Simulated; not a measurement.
Job for the program: R-CCSD(T)/aug-cc-pVDZ on C3H6 (SMILES C=CC) with ghost functions.

Input for the program:
```yaml
crystal:
  periodic: [false, false, false]
  atoms:
    - {symbol: C, position_ang: [-1.03405904, 0.74914239, 3.68744696]}
    - {symbol: C, position_ang: [-0.24635104, -0.31535733, 3.77626402]}
    - {symbol: C, position_ang: [1.24729477, -0.27950856, 3.82711029]}
    - {symbol: H, position_ang: [-0.62704662, 1.75337275, 3.64441103]}
    - {symbol: H, position_ang: [-2.11181758, 0.65645027, 3.65168979]}
    - {symbol: H, position_ang: [-0.70112142, -1.30185430, 3.81101268]}
    - {symbol: H, position_ang: [1.67760944, -0.84763584, 2.99749345]}
    - {symbol: H, position_ang: [1.62407967, 0.74284842, 3.77500504]}
    - {symbol: H, position_ang: [1.61878074, -0.73679308, 4.74856123]}
basis:
  gaussian:
    orbitals: aug-cc-pVDZ
    ghost_atoms:
      - {symbol: As, position_ang: [-0.13605669, -0.10629191, 0.23012903]}
      - {symbol: H, position_ang: [-1.49708214, 0.57035716, 0.32008947]}
      - {symbol: H, position_ang: [0.04112576, 0.30688381, -1.23118907]}
      - {symbol: H, position_ang: [0.58693711, 1.13624317, 0.73292507]}
magnetization: {spin_polarized: false}
correlation: {method: ccsd_t, electrons: outside_noble_gas}
scf: {lower_state_search: off}
```

It printed:

```
WARN dft: RAYON_NUM_THREADS=1 ignored (pool sized by the plan → 1); use --threads N
Functional definition: HF
these checks for a lower state are left out or cut short: stability, starts, cluster_reference, orbital_swaps, neighbouring_geometries, increment
integrals: 0.74 GiB planned
1667 factors; integrals over basis functions are off by at most 9.1e-4 eV
mean field: 0.52 GiB planned
mean field evaluation 1: about -3183.1349 eV, gradient 3.2e1 eV
mean field evaluation 2: about -3183.1350 eV, gradient 3.2e1 eV
mean field evaluation 4: about -3186.0669 eV, gradient 2.8e0 eV
mean field evaluation 8: about -3186.0986 eV, gradient 9.8e-5 eV
mean field -3186.09858599 eV, -117.0869634199 hartree, gradient 1.8e-6 eV, S^2 0.000000; 0 other end points of the search recorded, 0 dependent functions left out
3 core orbitals not correlated
reference -3186.09858599 eV, -117.0869634199 hartree; 9, 9 occupied and 174, 174 virtual orbitals, 1667 factors
second order -11.78539195 eV of doubles, -0.00000000 eV of singles
coupled cluster: 2.25 GiB planned
cycle   1  -12.49554838 eV  change   -7.1e-1 eV  update   7.3e-2
cycle   2  -12.84863837 eV  change   -3.5e-1 eV  update   2.4e-2
cycle   3  -12.90150599 eV  change   -5.3e-2 eV  update   9.1e-3
cycle   4  -12.90196150 eV  change   -4.6e-4 eV  update   2.9e-3
cycle   5  -12.90235817 eV  change   -4.0e-4 eV  update   8.3e-4
cycle   6  -12.90231593 eV  change    4.2e-5 eV  update   2.5e-4
cycle   7  -12.90230477 eV  change    1.1e-5 eV  update   7.1e-5
cycle   8  -12.90232027 eV  change   -1.5e-5 eV  update   2.8e-5
cycle   9  -12.90231656 eV  change    3.7e-6 eV  update   1.0e-5
perturbative correction -0.45591442 eV, -0.0167545460 hartree
Total energy: -3199.45681697 eV, -117.5778693541 hartree
Checks for a lower state left out: stability, starts, cluster_reference, orbital_swaps, neighbouring_geometries, increment
```

Self-consistency was reached.

Cost: around 80 core-seconds (rough).
